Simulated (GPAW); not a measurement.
## Co2 on Pd4 111: which magnetic order is lowest

Does Co2 on Pd4 111 prefer parallel or opposed moments, or none?

Calculated with GPAW 26.7.0; PBE; plane waves with GPAW's PAW setups, scalar-relativistic.

## Step 1: Starting point

The cell holds 6 atoms: 4 Pd and 2 Co. Cell: a = 2.751 Å, b = 2.751 Å, c = 22.404 Å, α = 90.0°, β = 90.0°, γ = 120.0°. ideal sites on the substrate's mesh, layer spacings from atomic volumes, unrelaxed, 12 A of vacuum. Vacuum lies along c.

Structure file:

```cif
data_structure
_symmetry_space_group_name_H-M 'P 1'
_symmetry_Int_Tables_number 1
_cell_length_a 2.7506
_cell_length_b 2.7506
_cell_length_c 22.4038
_cell_angle_alpha 90.000
_cell_angle_beta 90.000
_cell_angle_gamma 120.000
_cell_volume 146.80
loop_
_atom_site_label
_atom_site_type_symbol
_atom_site_fract_x
_atom_site_fract_y
_atom_site_fract_z
_atom_site_occupancy
Pd1 Pd 0.00000 0.00000 0.26781 1
Pd2 Pd 0.33333 0.66667 0.36808 1
Pd3 Pd 0.66667 0.33333 0.46836 1
Pd4 Pd 0.00000 0.00000 0.56863 1
Co5 Co 0.33333 0.66667 0.65658 1
Co6 Co 0.66667 0.33333 0.73219 1
```

## Step 2: Start 1: ferro ++

The parallel start comes first: it fits the smallest cell, keeps the most symmetry and shows whether parallel moments form.

order1.py

```python
import json
import numpy as np
from ase import Atoms
from ase.parallel import paropen, parprint
from gpaw import GPAW

atoms = Atoms(['Pd', 'Pd', 'Pd', 'Pd', 'Co', 'Co'],
    cell=[[2.750645, 0.0, 0.0],
         [-1.375323, 2.382129, 0.0],
         [0.0, 0.0, 22.4038]],
    scaled_positions=[[0.0, 0.0, 0.267811],
         [0.333333, 0.666667, 0.368085],
         [0.666667, 0.333333, 0.468358],
         [0.0, 0.0, 0.568631],
         [0.333333, 0.666667, 0.656575],
         [0.666667, 0.333333, 0.732189]],
    pbc=True,
    magmoms=[0.0, 0.0, 0.0, 0.0, 1.8, 1.8])
atoms.calc = GPAW(mode={'name': 'pw', 'ecut': 450},
    xc='PBE',
    kpts={'size': (18, 18, 1), 'gamma': True},
    occupations={'name': 'fermi-dirac', 'width': 0.05},
    convergence={'density': 1e-05, 'energy': 1e-05},
    maxiter=250,
    mixer={'name': 'pulay', 'beta': 0.03, 'nmaxold': 8, 'weight': 100},
    symmetry={'tolerance': 1e-4},
    txt='order1.txt')
e = atoms.get_potential_energy(force_consistent=True)
res = {'free_energy': e, 'energy_sigma0': atoms.get_potential_energy(), 'fermi_energy': atoms.calc.get_fermi_level()}
res['moments'] = atoms.get_magnetic_moments().tolist()
res['total'] = atoms.get_magnetic_moment()
parprint('site moments (muB):', np.round(res['moments'], 3))
parprint(f"total moment: {res['total']:.3f} muB")
parprint(f'free energy: {e:.6f} eV')
atoms.calc.write('order1.gpw')
with paropen('results.json', 'w') as f:
    json.dump(res, f)
```

Run with:

```sh
$ OMP_NUM_THREADS=1 mpirun -n 8 gpaw python order1.py > order1.log
```

Numbers of over 12 decimals in the logs are rounded to 6 here.

What it wrote:

```text
site moments (muB): [0.063 0.11  0.162 0.276 1.925 1.899]
total moment: 4.371 muB
free energy: -29.847575 eV

--- order1.txt ---
Input parameters:
  mode=PW(ecut=450),
  convergence={'density': 1e-05, 'energy': 1e-05},
  kpts=MonkhorstPack(size=(18, 18, 1), gamma=True),
  maxiter=250,
  mixer=Pulay(name='pulay', nmaxold=8, beta=0.03, weight=100, sigma=0.015, g_ss=None),
  occupations=Occupations(name='fermi-dirac', width=0.05),
  symmetry=Symmetry(tolerance=0.0001),
  xc=XC(name='PBE')

Diagonalizing LCAO Hamiltonian
Converting LCAO to pw mode

           Co

        Co

       Pd

           Pd

        Pd

       Pd

Atoms  # Å, Bohr magnetons
|   | symbol |         x |        y |         z |    initial magnetic moments |
|---|--------|-----------|----------|-----------|-----------------------------|
| 0 |     Pd |  0.000000 | 0.000000 |  5.999984 | ( 0.0000,  0.0000,  0.0000) |
| 1 |     Pd | -0.000002 | 1.588087 |  8.246503 | ( 0.0000,  0.0000,  0.0000) |
| 2 |     Pd |  1.375324 | 0.794042 | 10.492999 | ( 0.0000,  0.0000,  0.0000) |
| 3 |     Pd |  0.000000 | 0.000000 | 12.739495 | ( 0.0000,  0.0000,  0.0000) |
| 4 |     Co | -0.000002 | 1.588087 | 14.709775 | ( 0.0000,  0.0000,  1.8000) |
| 5 |     Co |  1.375324 | 0.794042 | 16.403816 | ( 0.0000,  0.0000,  1.8000) |

Unit cell  # Å
| periodic |         x |        y |         z |   lengths |     angles |
|----------|-----------|----------|-----------|-----------|------------|
|      yes |  2.750645 | 0.000000 |  0.000000 |  2.750645 |  90.000000 |
|      yes | -1.375323 | 2.382129 |  0.000000 |  2.750646 |  90.000000 |
|      yes |  0.000000 | 0.000000 | 22.403800 | 22.403800 | 120.000003 |

Number of symmetries: 6

BZ-sampling:
  Number of BZ points: 324
  Number of IBZ points: 37

  Monkhorst-Pack size: [18, 18, 1]
  Monkhorst-Pack shift: [0.027778, 0.027778, 0.0]

K-points  # in reciprocal-cell coordinates
|     |                                coordinates |     weight |
|-----|--------------------------------------------|------------|
|   0 | ( -0.00000000,  -0.00000000,   0.00000000) | 0.00308642 |
|   1 | (  0.05555556,  -0.00000000,   0.00000000) | 0.01851852 |
|   2 | (  0.11111111,  -0.05555556,   0.00000000) | 0.01851852 |
|   3 | (  0.11111111,  -0.00000000,   0.00000000) | 0.01851852 |
|   4 | (  0.16666667,  -0.05555556,   0.00000000) | 0.03703704 |
|   5 | (  0.16666667,  -0.00000000,   0.00000000) | 0.01851852 |
|   6 | (  0.22222222,  -0.11111111,   0.00000000) | 0.01851852 |
|   7 | (  0.22222222,  -0.05555556,   0.00000000) | 0.03703704 |
|   8 | (  0.22222222,  -0.00000000,   0.00000000) | 0.01851852 |
|   9 | (  0.27777778,  -0.11111111,   0.00000000) | 0.03703704 |
| ... |                                            |            |
|  36 | (  0.50000000,   0.50000000,   0.00000000) | 0.00925926 |

Plane wave coefficients: 3205
Cutoff: 450.000000 eV

Spin-components: 2 (collinear spins)
Bands:           56
Projectors:      36
Spin-degeneracy: 1
Datatype:        complex128

Parallelization:
  kpt:    8
  domain: 1
  band:   1

Density:
  Valence electrons: 82.0
  Components: 2
  Grid points: [ 14  14 112]
  Charge: 0.0  # |e|

Potential:
  Grid points: [ 14  14 112]

species:
  Pd:
    name:    Palladium
    Z:       46.0
    valence: 16
    core:    30
    charge:  0.0  # [|e|]
    compensation charges:
      type: gauss
      rc: 0.38  # [Å]
      lmax: 2
    cutoffs:
      filter: 2.38  # [Å]
      core: 2.28  # [Å]
    projectors
    | kind |    occ | energy [eV] | rcut [Å] |
    |------|--------|-------------|----------|
    |   5s |  0.000 |      -3.315 |    1.228 |
    |   4p |  6.000 |     -51.209 |    1.360 |
    |   5p |  0.000 |      -0.314 |    1.360 |
    |   4d | 10.000 |      -4.047 |    1.228 |
    |    s |        |      23.896 |    1.228 |
    |    d |        |      23.165 |    1.228 |

    Using partial waves for Pd as LCAO basis

  Co:
    name:    Cobalt
    Z:       27.0
    valence: 9
    core:    18
    charge:  0.0  # [|e|]
    compensation charges:
      type: gauss
      rc: 0.32  # [Å]
      lmax: 2
    cutoffs:
      filter: 1.87  # [Å]
      core: 2.55  # [Å]
    projectors
    | kind |    occ | energy [eV] | rcut [Å] |
    |------|--------|-------------|----------|
    |   4s |  2.000 |      -5.469 |    1.005 |
    |   4p |  0.000 |      -1.277 |    1.058 |
    |   3d |  7.000 |      -8.205 |    1.005 |
    |    s |        |      21.742 |    1.005 |
    |    p |        |      25.934 |    1.058 |
    |    d |        |      19.007 |    1.005 |

    Using partial waves for Co as LCAO basis

Reference energy: -624715.382684  # eV

eigensolver:
  PPCG
  Converge bands: occupied
  niter=2

density mixing:
  Pulay-Mixer
  Linear mixing parameters: 0.03
  Old densities: 8
  Fourier metric: weight=100, sigma=0.015

occupation numbers:
  Fermi-Dirac:
    width: 0.0500  # eV

poisson solver:
  ecut: 3600.000000  # eV

xc functional:
  name: PBE with 2 nearest neighbor stencil

convergence criteria:
- Maximum integral of absolute [dens]ity change: 1e-05 electrons / valence electron
- Maximum [total energy] change in last 3 cyles: 1e-05 eV / valence electron
- Maximum integral of absolute [eigenst]ate change: 4e-08 eV^2 / valence electron
maximum number of iterations: 250

SCF iterations
|iter     |      energy | eigst |  dens |  magmom |
|---------|-------------|-------|-------|---------|
|iter:   1|       0s |  -68.639403 | +0.41 |       |  +3.6028|
|iter:   2|       4s | -103.107699 | +0.51 | -0.58 |  +3.5048|
|iter:   3|      10s |  -38.078325 | -0.57 | -0.54 |  +3.4896|
|iter:   4|      14s |  -36.439950 | -2.10 | -0.84 |  +3.4843|
|iter:   5|      19s |  -33.401310 | -1.36 | -0.89 |  +3.4606|
|iter:   6|      24s |  -32.455431 | -1.83 | -0.84 |  +3.4109|
|iter:   7|      28s |  -34.183589 | -1.69 | -1.07 |  +3.4554|
|iter:   8|      31s |  -31.190379 | -1.60 | -0.80 |  +3.3889|
|iter:   9|      35s |  -31.182522 | -1.36 | -1.19 |  +3.3783|
|iter:  10|      38s |  -30.797603 | -1.81 | -1.28 |  +3.3740|
[... 67 iterations left out ...]
|iter:  78|     257s |  -29.804602c| -9.18c| -4.88 |  +4.3690|
|iter:  79|     259s |  -29.804601c| -9.38c| -4.89 |  +4.3688|
|iter:  80|     261s |  -29.804602c| -9.41c| -4.89 |  +4.3689|
|iter:  81|     262s |  -29.804602c| -9.74c| -4.89 |  +4.3688|
|iter:  82|     264s |  -29.804602c| -9.00c| -4.88 |  +4.3692|
|iter:  83|     266s |  -29.804602c| -9.17c| -4.90 |  +4.3691|
|iter:  84|     267s |  -29.804602c| -9.42c| -4.91 |  +4.3690|
|iter:  85|     269s |  -29.804602c| -9.19c| -4.92 |  +4.3693|
|iter:  86|     271s |  -29.804602c| -8.02c| -4.94 |  +4.3703|
|iter:  87|     272s |  -29.804602c| -8.42c| -5.09c|  +4.3706|

Converged in 87 steps
Energy contributions relative to reference atoms: (reference = -624715.382684)

Energy contributions:
  Kinetic:          12.055094
  Coulomb:         -26.524327
  Zero:             -0.106335
  External:          0.000000
  Xc:              -15.186061
  Entropy:          -0.085945
  Spinorbit:         0.000000
  ----------------------------
  Free energy:     -29.847575
  Extrapolated:    -29.804602

dipole moment: (-8.096275, -14.152464, 0.071199)  # |e|*Ang

Total magnetic moment: (0.000000, 0.000000, 4.370628)

Local magnetic moments
|        x |        y |        z |
|----------|----------|----------|
| 0.000000 | 0.000000 | 0.062664 |  # Pd   0
| 0.000000 | 0.000000 | 0.110168 |  # Pd   1
| 0.000000 | 0.000000 | 0.162475 |  # Pd   2
| 0.000000 | 0.000000 | 0.276479 |  # Pd   3
| 0.000000 | 0.000000 | 1.924621 |  # Co   4
| 0.000000 | 0.000000 | 1.899051 |  # Co   5

Fermi level: 3.335
Eigenvalues  # (at kpt = [-0.000, -0.000, 0.000])
| band index |      eig [eV] | occ [0-1] |      eig [eV] | occ [0-1] |
|------------|---------------|-----------|---------------|-----------|
|          0 |       -47.102 |     1.000 |       -46.824 |     1.000 |
|        ... |               |           |               |           |
|         37 |         1.756 |     1.000 |         2.700 |     1.000 |
|         38 |         2.100 |     1.000 |         2.754 |     1.000 |
|         39 |         2.100 |     1.000 |         2.754 |     1.000 |
|         40 |         2.280 |     1.000 |         3.181 |     0.956 |
|         41 |         2.381 |     1.000 |         3.239 |     0.872 |
|         42 |         2.381 |     1.000 |         3.239 |     0.872 |
|         43 |         2.746 |     1.000 |         3.632 |     0.003 |
|         44 |         2.746 |     1.000 |         3.632 |     0.003 |
|         45 |         3.177 |     0.959 |         4.192 |     0.000 |
|         46 |         3.177 |     0.959 |         4.262 |     0.000 |
|         47 |         4.061 |     0.000 |         4.262 |     0.000 |
|         48 |         4.706 |     0.000 |         4.803 |     0.000 |
|         49 |         7.872 |     0.000 |         7.899 |     0.000 |
|         50 |         8.665 |     0.000 |         8.719 |     0.000 |
|         51 |        10.514 |     0.000 |        10.586 |     0.000 |
|         52 |        11.800 |     0.000 |        11.962 |     0.000 |
|        ... |               |           |               |           |
|         55 |        17.476 |     0.000 |        17.534 |     0.000 |

No gap
No difference between direct/indirect transitions
```

Run time: 4.7 min. Hardware: 8 MPI ranks of Arm Neoverse V1, shared host; peak memory 1.9 GiB; 36 min of CPU time.

Spin moment in the augmentation sphere by atom:

```csv
atom,spin moment in the augmentation sphere (μB)
Pd1,0.06
Pd2,0.11
Pd3,0.16
Pd4,0.28
Co5,1.92
Co6,1.90
```

This step gave:

```yaml
magnetization: 4.371 μB
final_state: ferromagnetic
```

After 87 cycles the largest moment stands at 1.92 μB.

## Step 3: Order 2, typed as antiferro +-

An opposed order shows whether the pairs that it reverses prefer unlike signs.

order2.py is the script of step 2 with these lines changed:

```diff
@@ -17,3 +17,3 @@
     pbc=True,
-    magmoms=[0.0, 0.0, 0.0, 0.0, 1.8, 1.8])
+    magmoms=[0.0, 0.0, 0.0, 0.0, 1.8, -1.8])
 atoms.calc = GPAW(mode={'name': 'pw', 'ecut': 450},
@@ -26,3 +26,3 @@
     symmetry={'tolerance': 1e-4},
-    txt='order1.txt')
+    txt='order2.txt')
 e = atoms.get_potential_energy(force_consistent=True)
@@ -34,3 +34,3 @@
 parprint(f'free energy: {e:.6f} eV')
-atoms.calc.write('order1.gpw')
+atoms.calc.write('order2.gpw')
 with paropen('results.json', 'w') as f:
```

Run with:

```sh
$ OMP_NUM_THREADS=1 mpirun -n 8 gpaw python order2.py > order2.log
```

What it wrote:

```text
gpaw.KohnShamConvergenceError

--- order2.txt ---
Input parameters:
  mode=PW(ecut=450),
  convergence={'density': 1e-05, 'energy': 1e-05},
  kpts=MonkhorstPack(size=(18, 18, 1), gamma=True),
  maxiter=250,
  mixer=Pulay(name='pulay', nmaxold=8, beta=0.03, weight=100, sigma=0.015, g_ss=None),
  occupations=Occupations(name='fermi-dirac', width=0.05),
  symmetry=Symmetry(tolerance=0.0001),
  xc=XC(name='PBE')

Diagonalizing LCAO Hamiltonian
Converting LCAO to pw mode

           Co

        Co

       Pd

           Pd

        Pd

       Pd

Atoms  # Å, Bohr magnetons
|   | symbol |         x |        y |         z |    initial magnetic moments |
|---|--------|-----------|----------|-----------|-----------------------------|
| 0 |     Pd |  0.000000 | 0.000000 |  5.999984 | ( 0.0000,  0.0000,  0.0000) |
| 1 |     Pd | -0.000002 | 1.588087 |  8.246503 | ( 0.0000,  0.0000,  0.0000) |
| 2 |     Pd |  1.375324 | 0.794042 | 10.492999 | ( 0.0000,  0.0000,  0.0000) |
| 3 |     Pd |  0.000000 | 0.000000 | 12.739495 | ( 0.0000,  0.0000,  0.0000) |
| 4 |     Co | -0.000002 | 1.588087 | 14.709775 | ( 0.0000,  0.0000,  1.8000) |
| 5 |     Co |  1.375324 | 0.794042 | 16.403816 | ( 0.0000,  0.0000, -1.8000) |

Number of symmetries: 6

BZ-sampling:
  Number of BZ points: 324
  Number of IBZ points: 37

  Monkhorst-Pack size: [18, 18, 1]
  Monkhorst-Pack shift: [0.027778, 0.027778, 0.0]

Plane wave coefficients: 3205
Cutoff: 450.000000 eV

Spin-components: 2 (collinear spins)
Bands:           54
Projectors:      36
Spin-degeneracy: 1
Datatype:        complex128

Parallelization:
  kpt:    8
  domain: 1
  band:   1

Density:
  Valence electrons: 82.0
  Components: 2
  Grid points: [ 14  14 112]
  Charge: 0.0  # |e|

Potential:
  Grid points: [ 14  14 112]

[... setups left out ...]
Reference energy: -624715.382684  # eV

convergence criteria:
- Maximum integral of absolute [dens]ity change: 1e-05 electrons / valence electron
- Maximum [total energy] change in last 3 cyles: 1e-05 eV / valence electron
- Maximum integral of absolute [eigenst]ate change: 4e-08 eV^2 / valence electron
maximum number of iterations: 250

SCF iterations
|iter     |      energy | eigst |  dens |  magmom |
|---------|-------------|-------|-------|---------|
|iter:   1|       0s |  -68.668903 | +0.41 |       |  -0.0000|
|iter:   2|       3s | -102.158316 | +0.59 | -0.58 |  +0.0002|
|iter:   3|       6s |  -38.029505 | -0.50 | -0.56 |  +0.0174|
|iter:   4|      10s |  -36.388482 | -2.03 | -0.82 |  +0.0189|
|iter:   5|      13s |  -32.636813 | -1.22 | -0.86 |  -0.0041|
|iter:   6|      16s |  -31.546167 | -2.50 | -0.85 |  -0.0019|
[...]
[... 230 iterations left out ...]
[...]
|iter: 247|    1073s |  -29.222180 | -3.91 | -2.49 |  -0.0242|
|iter: 248|    1076s |  -29.224386 | -4.59 | -2.60 |  -0.0793|
|iter: 249|    1079s |  -29.203176 | -3.03 | -2.64 |  +0.3167|
|iter: 250|    1082s |  -29.229040 | -2.79 | -2.38 |  -0.2124|
```

The job ended after 18 min (8 MPI ranks; peak memory 1.9 GiB).

No converged result was reached; the numbers in the log don't describe the system.

A smaller mixing step or another start is the usual next try.

## Step 4: Run 3 (no spin polarisation)

This run holds no moments, which gives a state to set the others against.

nospin.py is the script of step 3 with these lines changed:

```diff
@@ -16,4 +16,3 @@
          [0.666667, 0.333333, 0.732189]],
-    pbc=True,
-    magmoms=[0.0, 0.0, 0.0, 0.0, 1.8, -1.8])
+    pbc=True)
 atoms.calc = GPAW(mode={'name': 'pw', 'ecut': 450},
@@ -26,11 +25,7 @@
     symmetry={'tolerance': 1e-4},
-    txt='order2.txt')
+    txt='nospin.txt')
 e = atoms.get_potential_energy(force_consistent=True)
 res = {'free_energy': e, 'energy_sigma0': atoms.get_potential_energy(), 'fermi_energy': atoms.calc.get_fermi_level()}
-res['moments'] = atoms.get_magnetic_moments().tolist()
-res['total'] = atoms.get_magnetic_moment()
-parprint('site moments (muB):', np.round(res['moments'], 3))
-parprint(f"total moment: {res['total']:.3f} muB")
 parprint(f'free energy: {e:.6f} eV')
-atoms.calc.write('order2.gpw')
+atoms.calc.write('nospin.gpw')
 with paropen('results.json', 'w') as f:
```

Run with:

```sh
$ OMP_NUM_THREADS=1 mpirun -n 8 gpaw python nospin.py > nospin.log
```

What it wrote:

```text
free energy: -29.054206 eV

--- nospin.txt ---
Input parameters:
  mode=PW(ecut=450),
  convergence={'density': 1e-05, 'energy': 1e-05},
  kpts=MonkhorstPack(size=(18, 18, 1), gamma=True),
  maxiter=250,
  mixer=Pulay(name='pulay', nmaxold=8, beta=0.03, weight=100, sigma=0.015, g_ss=None),
  occupations=Occupations(name='fermi-dirac', width=0.05),
  symmetry=Symmetry(tolerance=0.0001),
  xc=XC(name='PBE')

[...]
|          0 |       -47.107 |     2.000 |
|        ... |               |           |
|         37 |         2.388 |     2.000 |
|         38 |         2.438 |     2.000 |
|         39 |         2.520 |     2.000 |
|         40 |         2.520 |     2.000 |
[...]
|         50 |         8.690 |     0.000 |
|         51 |        10.565 |     0.000 |
|         52 |        11.845 |     0.000 |
|         53 |        13.684 |     0.000 |

No gap
No difference between direct/indirect transitions

[key lines of the parts left out:]
Free energy:     -29.054206
Converged in 49 steps
dipole moment: (-8.097163, -14.157482, 0.045121)  # |e|*Ang
Fermi level: 3.200
```

The job ended after 77 s (8 MPI ranks; peak memory 1.7 GiB; 10 min of CPU time).

Numbers from this step:

| Property | Result |
| --- | --- |
| final state | non-magnetic (no spin polarisation) |

It lies 397 meV a seeded atom over the first start.

## Step 5: The states side by side

These are free energies at a smearing of 0.05 eV, so its entropy term is in the differences. They are divided by the number of seeded atoms, so that cells of unlike size compare.

Orders:

```csv
start,final state,typed order kept,energy over the lowest (meV a seeded atom),largest site moment (μB),net moment (μB a primitive cell),mesh matched,CPU time (s)
ferro ++,ferromagnetic,yes,0,1.925,4.371,yes,2189
no spin polarisation,non-magnetic,-,396.7,0,0,yes,614.1
```

## Step 6: Outcome

| Item | Value |
| --- | --- |
| lower run | with moments |
| largest site moment | 1.92 μB |
| next state | non-magnetic, 397 meV a seeded atom higher |
| energy gained by spin polarisation | 397 meV a seeded atom |

**Reading.** No opposed order could be compared. The parallel start holds moments up to 1.92 μB. 1 start gave no converged result and is missing from the ranking; a lower order may hide there. No antiferromagnetic order was obtained, so the session says nothing on how the moments order.

[Logs and program files are shortened in this print: banners, set-up blocks, solver, clock and traceback lines can be left out without a mark of their own.]

[Logs are printed without paths, hosts, clocks, repeated set-up lines and the standing remarks that a program may print on its own settings, such as how far it seeks lower states.]

[Hosts, paths, dates, database ids (printed as entryN), source tags and the programs' standing remarks are cut or masked in the printed files.]

[Where a cell is said to come from a database of computed structures, the database is the Materials Project.]
